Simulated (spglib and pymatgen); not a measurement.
```
La7Ir3
1.0
   10.28368     0.00000     0.00000
   -5.14184     8.90593     0.00000
    0.00000     0.00000     6.47987
La Ir
14 6
Direct
  0.33333   0.66667   0.46736
  0.66667   0.33333   0.96736
  0.12552   0.87448   0.24996
  0.25104   0.12552   0.74996
  0.12552   0.25104   0.24996
  0.87448   0.12552   0.74996
  0.74896   0.87448   0.24996
  0.87448   0.74896   0.74996
  0.54015   0.45985   0.44004
  0.08030   0.54015   0.94004
  0.54015   0.08030   0.44004
  0.45985   0.54015   0.94004
  0.91970   0.45985   0.44004
  0.45985   0.91970   0.94004
  0.81114   0.18886   0.18797
  0.62228   0.81114   0.68797
  0.81114   0.62228   0.18797
  0.18886   0.81114   0.68797
  0.37772   0.18886   0.18797
  0.18886   0.37772   0.68797
```

Question: Give the reciprocal lattice vectors (with 2π) and the volume of the Brillouin zone.

Answer: rows in 1/Å:
```
0.6110  0.3528  0.0000
0.0000  0.7055  0.0000
0.0000  0.0000  0.9696
```

Zone volume 0.4180 Å⁻³.

Question: How many irreducible k-points remain of a Γ-centred 4×4×5 mesh, with time reversal?

Answer: 12 of 80.

Structure: Materials Project mp-1105837, relaxed with DFT. By spglib and pymatgen, symprec 0.01 Å.
